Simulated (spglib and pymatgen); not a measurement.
Space group I4₁32 (No. 214); a = b = c = 10.461 Å, α = β = γ = 90.00°

| atom | site | symmetry | x | y | z |
|---|---|---|---|---|---|
| Ag | 24f | 2.. | 0.0000 | 0.2500 | 0.3582 |
| Te | 16e | .3. | 0.2703 | 0.2703 | 0.2703 |
| Au | 8a | .32 | 0.1250 | 0.1250 | 0.1250 |

### Question
What layers does a cut along (001) meet, and what is the surface unit cell?

### Answer
Surface mesh 10.461 Å × 10.461 Å, angle 90.0°, area 109.43 Å². The stacking repeats (up to a lateral shift) every 5.230 Å. Layers (atoms within 0.1 Å grouped), per mesh:

| layer | height (Å) | atoms | gap to next (Å) |
|---|---|---|---|
| 1 | 0.00 | Te2 | 0.21 |
| 2 | 0.21 | Ag4 | 0.21 |
| 3 | 0.42 | Te2 | 0.92 |
| 4 | 1.34 | Ag | 0.18 |
| 5 | 1.52 | Au2 | 0.18 |
| 6 | 1.70 | Ag | 0.92 |
| 7 | 2.62 | Te2 | 0.21 |
| 8 | 2.83 | Ag4 | 0.21 |
| 9 | 3.04 | Te2 | 0.92 |
| 10 | 3.96 | Ag | 0.18 |
| 11 | 4.13 | Au2 | 0.18 |
| 12 | 4.31 | Ag | 0.92 |

Coordinates from mp-5710 of the Materials Project (computed, not measured). Analysis: spglib and pymatgen, 0.01 Å.
